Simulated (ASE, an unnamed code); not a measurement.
One thermal frame of Be, cell Be96, first heated far above this temperature, then brought to it [in the CHGNet run: it was liquid; mean temperature 1669 K (target 1680 K); density 1.71 g/cm³, volume +8 % from the start crystal's], 1680 K, computed in the unnamed code (plane waves, PAW) at several levels on the same positions and k-sampling (one point, (1/4, 1/4, 1/4)); no spin polarisation or spin-orbit coupling.

The frame comes from MD with CHGNet (ASE). The base level is PBE (cutoff 420 eV), whose static pressure on this k-sampling is 3.7 GPa. On the run's last frame a denser k-mesh moved the forces by 0.067 eV/Å rms, the static pressure by -0.01 GPa and the free energy by -5 meV/atom, which is about how far such values are converged. That check is the base level's. Differences between levels on one k-sampling err less than the absolute values. Cutoffs of the other levels: 500 eV for r2SCAN, the files' default (420 eV for most) otherwise. Volume per atom 8.75 Å³.

| level | static pressure less the base's (GPa) | rms force change from the base (eV/Å) | cost |
|---|---|---|---|
| PBE | 0 | 0 | (base) |
| r2SCAN | +0.1 | 0.06 | about 2.3 core-minutes (a rough figure) |
| PBEsol | [?] | 0.01 | roughly 30 core-seconds |
| LDA | [?] | 0.05 | roughly 30 core-seconds |

Some entries are withheld; supply them.


- PBEsol, static pressure less the base's (GPa): -1.0
- LDA, static pressure less the base's (GPa): -4.8

The unnamed code is a first-principles code.
